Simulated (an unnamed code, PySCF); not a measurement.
Spin states of F2Mo (SMILES [F][Mo][F]), each relaxed with B3LYP-D3(BJ)/def2-TZVP.
State 1 (charge 0, multiplicity 5):
```xyz
3

Mo     0.3701     0.2377     0.1550
F     -0.4140     1.1949    -1.2629
F      0.0108    -1.3851     1.0376
```
State 2 (charge 0, multiplicity 1):
```
atom    x (Å)    y (Å)    z (Å)
----  -------  -------  -------
Mo     0.2639   0.1760   0.1052
F     -0.3630   1.2338  -1.2459
F      0.0659  -1.3624   1.0704
```

Singlets are restricted, other states unrestricted; no spin–orbit coupling, no relativity up to Kr; see below for the cores. The largest T1 diagnostic is 0.027.

Correlated levels freeze the inner cores; with def2 sets outer-core shells near the valence are correlated too. CBS: X⁻³ extrapolation of the correlation energy, Hartree–Fock from the larger set.

The values were computed with the unnamed code (Gaussian basis) for Hartree–Fock, density functionals and correlated methods; PySCF for the dispersion terms. Each number belongs to the level named beside it. In def2 rows elements past Kr take small-core potentials, without spin–orbit coupling.

```
level                              energy of the multiplicity-1 state less that of the multiplicity-5 state (kcal/mol)
---------------------------------  -----------------------------------------------------------------------------------
r2SCAN-D3(BJ)/def2-TZVPP                                                                                         55.61
B97M-V/def2-TZVPP                                                                                                  ___
r2SCANh/def2-TZVPP                                                                                                 ___
B3LYP/def2-TZVPP                                                                                                 40.02
B3LYP-D4/def2-TZVPP                                                                                              40.01
CAM-B3LYP/def2-TZVPP                                                                                             41.42
CAM-B3LYP-D4/def2-TZVPP                                                                                          41.41
B2PLYP-D4/def2-TZVPP                                                                                             41.58
CCSD(T)/CBS(def2-SVP, def2-TZVPP)                                                                                42.22
```

Complete the blanks.


- B97M-V/def2-TZVPP, energy of the multiplicity-1 state less that of the multiplicity-5 state (kcal/mol): 43.78
- r2SCANh/def2-TZVPP, energy of the multiplicity-1 state less that of the multiplicity-5 state (kcal/mol): 57.69

Doubts at one or more of the structures used: a restricted determinant that unrestricted orbitals would lower (B2PLYP-D4/def2-TZVPP, CCSD(T)/CBS(def2-SVP, def2-TZVPP)).

The unnamed code is an electronic-structure program.
